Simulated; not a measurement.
# N on Al(100): change of the work function, part 2 of 2

Wanted: Δφ(θ) for N/Al(100), starting from the hollow site.

Plane-wave DFT, PBE, built-in PAW.

So far, work function, upper face (eV): step 2 (the clean slab) 4.29; step 3 (37 atoms, coverage 0.111 ML, cell 3x3) 4.18; step 4 (17 atoms, coverage 0.25 ML, cell 2x2) 4.03.

### 5. Adsorbate added, k-mesh 6×6×1, coverage 0.5 ML (continued)

Step by step:

```csv
step,energy less that of the first step (eV),largest force component (eV/Å)
1,0.0000,0.6939
2,-0.1407,0.3062
3,-0.1632,0.0891
4,-0.1685,0.0216
5,-0.1692,0.0019
```

The run keeps the 16 symmetry operations that it works with, so distortions that break them were not tested.

The atoms that moved most (Å):

```csv
atom,dx,dy,dz,length
Al7,0.000,0.000,0.133,0.133
Al11,0.000,0.000,0.133,0.133
N18,0.000,0.000,-0.106,0.106
N17,0.000,0.000,-0.106,0.106
Al15,0.000,0.000,0.066,0.066
Al3,0.000,0.000,0.066,0.066
Al12,0.000,0.000,0.054,0.054
Al16,0.000,0.000,0.054,0.054
```

Final coordinates:

```
Al N
1.0
     5.72756    0.00000    0.00000
     0.00000    5.72756    0.00000
     0.00000    0.00000   24.68589
Al N
16 2
Direct
  0.25000 0.25000 0.36458
  0.00000 0.00000 0.44661
  0.25000 0.25000 0.53067
  0.00000 0.00000 0.61330
  0.25000 0.75000 0.36458
  0.00000 0.50000 0.44661
  0.25000 0.75000 0.53341
  0.00000 0.50000 0.61330
  0.75000 0.25000 0.36458
  0.50000 0.00000 0.44661
  0.75000 0.25000 0.53341
  0.50000 0.00000 0.61330
  0.75000 0.75000 0.36458
  0.50000 0.50000 0.44661
  0.75000 0.75000 0.53067
  0.50000 0.50000 0.61330
  0.25000 0.25000 0.63112
  0.75000 0.75000 0.63112
```

The relaxation took 5 steps and lowered the energy by 0.17 eV; the largest force on the free atoms ends at 0.0019 eV/Å.

The covered face has 3.91 eV, -0.39 eV against the clean one; the bare back face has moved by +0.07 eV, a measure of how thin the slab is.

### 6. The covered slab, k-mesh 12×12×1, coverage 1 ML

System of this step: Al4N (N/Al(100)). The cell holds 5 atoms: 4 Al and 1 N. Its edges and angles: a = 2.864 Å, b = 2.864 Å, c = 24.686 Å, α = 90.0°, β = 90.0°, γ = 90.0°. Vacuum lies along c.

Input file input.yaml:

```yaml
crystal:
  lattice:
    - [2.8637824638, 0.0, 0.0]
    - [0.0, 2.8637824638, 0.0]
    - [0.0, 0.0, 24.6858901531]
  atoms:
    - { symbol: Al, position: [0.5, 0.5, 0.364580736] }
    - { symbol: Al, position: [0.0, 0.0, 0.4466114015] }
    - { symbol: Al, position: [0.5, 0.5, 0.5280073845] }
    - { symbol: Al, position: [0.0, 0.0, 0.6111138816] }
    - { symbol: "N", position: [0.5, 0.5, 0.635419264] }
kpoints:
  mp_grid: { grid: [12, 12, 1] }
hamiltonian:
  xc: pbe
scf:
  occupations: { method: fermi_dirac, width: 0.1 }
  convergence: { dr2_threshold: 1.0e-08 }
efield:
  axis: 3
  dipole_correction: true
  ramp_position: 0.97
  ramp_width: 0.06
relax:
  f_tol: 0.02
  max_steps: 60
  constraints: [{ sites: [0, 1] }]
output:
  write_potential: true
  write_density: true
  volumetric_format: npy
```

On the command line:

```
dft run input.yaml --threads 2 --pin off --max-ram 4096MiB --backend cpu --events-out ev --progress --plain --runs-dir out
```

It took 19 s on 2 threads of Arm Neoverse V1, shared host; peak memory 0.4 GiB.

The steps of the relaxation:

```csv
step,energy less that of the first step (eV),largest force component (eV/Å)
1,0.0000,3.5752
2,-0.7923,1.4249
3,-0.9368,0.1682
4,-0.9471,0.0203
5,-0.9477,0.0072
```

Forces are held to the 8 operations that the run works with; a distortion that breaks them can't arise in this run.

The atoms that moved most (Å):

```csv
atom,dx,dy,dz,length
N5,0.000,0.000,-0.538,0.538
Al3,0.000,0.000,-0.056,0.056
Al4,0.000,0.000,-0.017,0.017
```

The relaxed structure:

```
Al N
1.0
     2.86378    0.00000    0.00000
     0.00000    2.86378    0.00000
     0.00000    0.00000   24.68589
Al N
4 1
Direct
  0.50000 0.50000 0.36458
  0.00000 0.00000 0.44661
  0.50000 0.50000 0.52576
  0.00000 0.00000 0.61044
  0.50000 0.50000 0.61361
```

Running mean over 2.025 Å of the planar mean; the ramp of the sawtooth is left out. Table of electron's electrostatic potential energy less the Fermi level by z:

z (Å), electron's electrostatic potential energy less the Fermi level (eV) and a bar from the least value:
```
      3.5       4.22 ##############################
      4.0       4.22 ##############################
      4.5       4.21 ##############################
      5.0       4.21 ##############################
      5.5       4.20 ##############################
      6.0       4.15 ##############################
      6.5       3.97 #############################
      7.0       3.42 ############################
      7.5       1.81 ########################
      8.0      -0.54 ###################
      8.5      -2.80 ##############
      9.0      -4.12 ###########
      9.5      -4.43 ##########
     10.0      -4.50 ##########
     10.5      -4.56 ##########
     11.0      -4.65 #########
     11.5      -4.80 #########
     12.0      -4.81 #########
     12.5      -4.80 #########
     13.0      -4.71 #########
     13.5      -4.81 #########
     14.0      -6.16 ######
     14.5      -8.17 #
     15.0      -8.67 
     15.5      -7.60 ##
     16.0      -4.35 ##########
     16.5      -0.18 ####################
     17.0       2.09 #########################
     17.5       2.71 ##########################
     18.0       2.89 ###########################
     18.5       2.94 ###########################
     19.0       2.96 ###########################
     19.5       2.97 ###########################
     20.0       2.97 ###########################
     20.5       2.97 ###########################
     21.0       2.97 ###########################
     21.5       2.97 ###########################
```

The relaxation took 5 steps and lowered the energy by 0.95 eV; the largest force on the free atoms ends at 0.0072 eV/Å.

The covered face has 2.97 eV, -1.32 eV against the clean one; the bare back face has moved by -0.09 eV, a measure of how thin the slab is. The added atoms end 0.1 Å over the highest substrate atom on average, so this is no overlayer any more.

### 7. Work function against coverage

This step: plane-wave DFT, PBE, built-in PAW; work function against coverage.

The runs are now put side by side.

Numbers from this step:

```yaml
work_function_of_the_clean_face: 4.293 eV
largest_change_of_the_work_function: -1.322 eV
```

Work function of the covered face against coverage:

```csv
coverage (adsorbates/nm²),work function of the covered face (eV)
0.00,4.29
1.35,4.18
3.05,4.03
6.10,3.91
12.19,2.97
```

The dipole per adsorbate comes from the change of the cell's dipole. Coverage, by row:

```csv
coverage (1/nm²),coverage (ML),work function (eV),change (eV),"dipole per adsorbate, positive end outwards (debye)",mean height of the added atoms over the highest substrate atom (Å)
1.355,0.1111,4.181,-0.1116,0.233,0.0122
3.048,0.25,4.03,-0.2633,0.208,0.04965
6.097,0.5,3.906,-0.3873,0.199,0.4399
12.19,1,2.971,-1.322,0.269,0.07828
```

### 8. Outcome

- work function of the clean face: 4.29 eV
- work function at 0.11 ML: 4.18 eV
- work function at 0.25 ML: 4.03 eV
- work function at 0.5 ML: 3.91 eV
- work function at 1 ML: 2.97 eV
- dipole per adsorbate at 0.11 ML, positive end outwards: 0.23 D

At the lowest coverage N changes the work function of Al(100) by under 0.15 eV, within the error of so thin a slab; the largest change, -1.32 eV, comes at higher coverage. At some coverage the adsorbate ends level with or under the highest substrate atom. The slab has 4 layers, at the tabulated experimental lattice constant, one starting site was run, and quantum-size effects of a slab this thin can reach one or two tenths of an eV.

[Logs are printed without paths, hosts, clocks, repeated set-up lines and the standing remarks that a program may print on its own settings, such as how far it seeks lower states.]

[Hosts, paths, dates, database ids (printed as entryN), source tags and the programs' standing remarks are cut or masked in the printed files.]

[Maps of the electrostatic potential energy from the program leave out the sawtooth potential of an applied field or a dipole correction, so their vacuum need not be flat; planar profiles and work functions include it.]
